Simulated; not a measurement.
Isomers of C2H4O2, B3LYP-D3(BJ)/def2-TZVP minima from an xTB search, which can miss the lowest.
Isomer 1, SMILES CC(=O)O (charge 0, multiplicity 1):
```
atom    x (Å)    y (Å)    z (Å)
----  -------  -------  -------
C     -0.9626  -0.0660   0.0208
C      0.4853   0.3261  -0.0373
O      0.9122   1.4450  -0.1464
O      1.2976  -0.7560   0.0494
H     -1.1926  -0.7520  -0.7954
H     -1.5833   0.8220  -0.0512
H     -1.1659  -0.5914   0.9549
H      2.2094  -0.4276   0.0053
```
Isomer 2, SMILES COC=O (charge 0, multiplicity 1):
```csv
atom,x (Å),y (Å),z (Å)
C,-1.0275,-0.1474,-0.0559
O,0.2793,-0.7340,-0.2030
C,1.3114,0.1040,-0.0575
O,1.2361,1.2768,0.1800
H,-1.1764,0.6349,-0.7988
H,-1.7310,-0.9604,-0.2074
H,-1.1401,0.2791,0.9399
H,2.2483,-0.4529,-0.1905
```

Correlated levels freeze the cores. MP2 and its Hartree–Fock in cc-pVQZ are density fitted.

Codes used: unnamed code (Gaussian orbitals). Each number belongs to the level named beside it.

The energy of isomer 2 above isomer 1 is E(isomer 2) − E(isomer 1). Total energies (hartree):

```csv
level,isomer 2,isomer 1
HF/cc-pVTZ,-227.8766709,-227.9024965
MP2/cc-pVTZ,-228.6761054,-228.7036456
HF/cc-pVQZ,-227.8936309,-227.9195467
MP2/cc-pVQZ,-228.7510588,-228.7791430
CCSD(T)/cc-pVTZ,-228.7261599,-228.7524120
```

Q: Work out the energy of isomer 2 above isomer 1 at the basis-set limit: extrapolate the MP2 correlation part as X⁻³, take Hartree–Fock from the larger set, and add the CCSD(T) − MP2 difference of cc-pVTZ.

A: 
1. Differences (1 hartree = 627.509 kcal/mol): HF/cc-pVTZ 16.206; MP2/cc-pVTZ 17.282; HF/cc-pVQZ 16.262; MP2/cc-pVQZ 17.623; CCSD(T)/cc-pVTZ 16.473.
2. Correlation parts, MP2 less HF: 1.076 in cc-pVTZ (X = 3), 1.361 in cc-pVQZ (X = 4).
3. Limit (4³·(1.361) − 3³·(1.076))/(4³ − 3³) = 1.568; with HF/cc-pVQZ it gives 17.831.
4. CCSD(T) less MP2 in cc-pVTZ: -0.808.
Result: 17.02 kcal/mol, against 17.28 at MP2/cc-pVTZ. It is an estimate of this method's limit, not of the exact value.

The program is an electronic-structure code.
